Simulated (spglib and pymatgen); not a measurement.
Total pair distribution g(r) of the ideal crystal, all pairs weighted alike, broadened by a Gaussian of σ = 0.08 Å:

(r (Å), g(r)): (2.6, 0.00); (2.7, 0.08); (2.8, 1.28); (2.9, 6.01); (3.0, 8.81); (3.1, 3.63); (3.2, 0.37); (3.3, 0.01); (3.4, 0.00); (3.5, 0.00); (3.6, 0.00); (3.7, 0.00); (3.8, 0.00); (3.9, 0.05); (4.0, 0.22); (4.1, 0.85); (4.2, 2.10); (4.3, 1.48); (4.4, 0.31); (4.5, 0.02); (4.6, 0.00); (4.7, 0.00); (4.8, 0.01); (4.9, 0.20); (5.0, 1.22); (5.1, 4.25); (5.2, 5.47); (5.3, 2.06); (5.4, 0.21); (5.5, 0.01); (5.6, 0.00); (5.7, 0.09); (5.8, 0.51); (5.9, 1.54); (6.0, 1.99)

### Question
To which candidate does the pair distribution belong?
(A) ZrMnAl, Amm2 (No. 38), a = 8.4543 Å, b = 5.2488 Å, c = 8.8513 Å, α = β = γ = 90.00°
(B) Tb2ZrAl9, P4/mmm (No. 123), a = b = 4.2232 Å, c = 12.6299 Å, α = β = γ = 90.00°
(C) Zr2AlC, P6₃/mmc (No. 194), a = b = 3.3194 Å, c = 14.5820 Å, α = β = 90.00°, γ = 120.00°
(D) Zr2AlFe3, R-3m, hexagonal axes (No. 166), a = b = 5.0306 Å, c = 12.5868 Å, α = β = 90.00°, γ = 120.00°

### Answer
B, Tb2ZrAl9, P4/mmm (No. 123), a = b = 4.2232 Å, c = 12.6299 Å, α = β = γ = 90.00°

Other candidates: Zr2AlC, DFT-relaxed, Materials Project mp-3886; Zr2AlFe3, DFT-relaxed, Materials Project mp-1215552; ZrMnAl, DFT-relaxed, Materials Project mp-1215277.

Coordinates from mp-1217690 of the Materials Project (computed, not measured). Analysis: spglib and pymatgen, 0.01 Å.
